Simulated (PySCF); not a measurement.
Gas-phase reaction: 4 (CH3)2Si + C3H4 (allene) = 4 H3SiCCH + 3 CH4

Energies from PySCF (xtb for GFN2), thermal terms from the rigid-rotor harmonic-oscillator model, ideal gas at 1 bar. † marks an energy on the PBE0/def2-TZVP geometry and frequencies; other levels use their own. CCSD(T) freezes the core. All species are closed-shell singlets. B3LYP is the form with VWN-RPA correlation. (CH3)2Si: computed as isolated molecules; such fragments, hydroxides, amides, oligomers or adducts are transient or little studied in the gas. CCSD(T) isn't extrapolated to the basis-set limit.

```tsv
level	ΔH°(298 K), kJ
B3LYP/def2-TZVP†	-66
BLYP/def2-TZVP†	-89
CCSD(T)/def2-SVP†	-61
CCSD(T)/def2-TZVPP†	(withheld)
GFN2-xTB	(withheld)
```

Problem. Some entries are withheld; supply them.

Solution. 
- CCSD(T)/def2-TZVPP†, ΔH°(298 K), kJ: -58
- GFN2-xTB, ΔH°(298 K), kJ: -194
